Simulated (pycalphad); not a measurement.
Computed with pycalphad from the COST 507 light-alloy database (1999), at 1 atm. These are 1990s assessments: newer ones move some temperatures and phases. Diffusion is slow at the low end, where real alloys seldom reach equilibrium.

Molar enthalpy of Al-43.8Ti (wt.%) in equilibrium (SER reference):

| T (K) | H (kJ/mol) | phases |
|---|---|---|
| 2600 | 64.49 | LIQUID |
| 2500 | 60.88 | LIQUID |
| 2400 | 57.26 | LIQUID |
| 2300 | 53.64 | LIQUID |
| 2200 | 50.02 | LIQUID |
| 2100 | 46.40 | LIQUID |
| 2000 | 42.78 | LIQUID |
| 1900 | 39.16 | LIQUID |
| 1800 | 35.56 | LIQUID |
| 1700 | 31.99 | LIQUID |
| 1600 | 2.54 | AL11TI5 + AL3M_D022 |
| 1500 | -1.07 | AL11TI5 + AL3M_D022 |
| 1400 | -4.53 | AL11TI5 + AL3M_D022 |
| 1300 | -7.92 | AL11TI5 + AL3M_D022 |
| 1200 | -11.97 | AL2TI + AL3M_D022 |
| 1100 | -15.29 | AL2TI + AL3M_D022 |
| 1000 | -18.58 | AL2TI + AL3M_D022 |
| 900 | -21.90 | AL2TI + AL3M_D022 |
| 800 | -25.08 | AL2TI + AL3M_D022 |
| 700 | -28.09 | AL2TI + AL3M_D022 |
| 600 | -30.99 | AL2TI + AL3M_D022 |
| 500 | -33.78 | AL2TI + AL3M_D022 |

Cooling from 1700 K to 1600 K, across the freezing range, releases 29.5 kJ/mol, or 883 J/g. The slope is 36 J/(mol K) in the liquid and 36 J/(mol K) just below the solidus, where it includes any heat of precipitation. Liquidus 1651 K, solidus 1646 K. Changes were sought between steps of 100 K, so a narrower field can be missed.

Database names, with the compositions (at.%) that they take in these runs: AL11TI5: Al 68 Ti 32; AL3M_D022: Al 73-75 Ti 25-27; AL2TI: Al 67 Ti 33.
